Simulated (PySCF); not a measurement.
Gas-phase reaction: TiCl3OH + O = TiO2 + Cl2 + HCl

Method: PySCF energies (xtb for GFN2) plus ideal-gas RRHO corrections (1 bar). † marks an energy on the PBE0/def2-TZVP geometry and frequencies; other levels use their own. CCSD(T) freezes the core. 6-31G* has spherical d functions here. Open shells (unrestricted): O (multiplicity 3, electronic degeneracy 9); the rest are closed-shell singlets. GFN2 has no spin-polarisation term. Spin-orbit splitting is ignored; it lowers the true energy and changes the entropy of O. B3LYP is the form with VWN-RPA correlation. TiCl3OH: computed as isolated molecules; such fragments, hydroxides, amides, oligomers or adducts are transient or little studied in the gas. CCSD(T) isn't extrapolated to the basis-set limit. The harmonic model lacks anharmonicity and excited electronic states, which grow with temperature; levels with a mode under 35 cm⁻¹ are left out. Soft modes under 120 cm⁻¹ make the harmonic entropy rough for TiCl3OH. Warning, large T1 diagnostic: TiCl3OH, TiO2 (CCSD(T)/def2-SVP†). Warning, point group unlike the PBE0 one: TiCl3OH (GFN2-xTB, HF/6-31G*).

```csv
level,"ΔE electronic, kJ","ΔH°(298 K), kJ","ΔS°(298 K), J/K","ΔG°(1800 K), kJ"
B3LYP/6-31G*,286,278,124,94
CCSD(T)/def2-SVP†,322,313,120,135
GFN2-xTB,146,134,140,-83
HF/6-31G*,593,585,116,417
HF/def2-TZVP†,620,611,120,433
M06-2X/def2-TZVP†,333,325,120,147
PBE0/def2-QZVP†,288,279,120,102
PBE0/def2-SVP†,321,312,120,134
r2SCAN/def2-TZVP†,297,288,120,110
ωB97X-V/def2-TZVP†,286,277,120,99
```
ΔH° is lowest at GFN2-xTB and highest at HF/def2-TZVP†. No reference value is set beside these.
